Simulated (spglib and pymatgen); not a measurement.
```cif
data_Ni6O18Ti6
_chemical_formula_sum 'Ti6 Ni6 O18'
_space_group_name_H-M_alt 'R3c :H'
_space_group_IT_number 161
_space_group_name_Hall 'R 3 -2"c'
_cell_length_a 5.00309
_cell_length_b 5.00309
_cell_length_c 13.84057
_cell_angle_alpha 90.000
_cell_angle_beta 90.000
_cell_angle_gamma 120.000
loop_
_atom_site_label
_atom_site_type_symbol
_atom_site_symmetry_multiplicity
_atom_site_Wyckoff_symbol
_atom_site_fract_x
_atom_site_fract_y
_atom_site_fract_z
_atom_site_occupancy
Ti1 Ti 6 a 0.00000 0.00000 0.35188 1
Ni1 Ni 6 a 0.00000 0.00000 0.14696 1
O1 O 18 b 0.31942 0.01971 0.24661 1
```

Problem. Decompose the zone-centre vibrations into irreducible representations and say which are IR or Raman active.

Solution. Point group 3m, 10 atoms in the primitive cell, 30 modes. Γ = 5A1 + 5A2 + 10E. Acoustic: A1 + E. IR active: 4A1 + 9E. Raman active: 4A1 + 9E. Silent: 5A2. (Labels as in phonopy's character tables, standard setting.)

Problem. Can this crystal be polar, piezoelectric or chiral, and how many independent tensor components has it?

Solution. 
| Quantity | Value |
|---|---|
| Point group | 3m |
| Centre of inversion | no |
| Chiral (Sohncke) group | no |
| Spontaneous polarisation | allowed, components z |
| Dielectric tensor | 2 independent; non-zero ε11, ε22, ε33 |
| Piezoelectric tensor | 4 independent; non-zero d15, d16, d21, d22, d24, d31, d32, d33 |
| Elastic tensor | 6 independent; non-zero C11, C12, C13, C14, C22, C23, C24, C33, C44, C55, C56, C66 |

(Cartesian frame: a along x, b in the xy plane; Voigt indices.)

Coordinates from mp-850194 of the Materials Project (computed, not measured). Analysis: spglib and pymatgen, 0.01 Å.
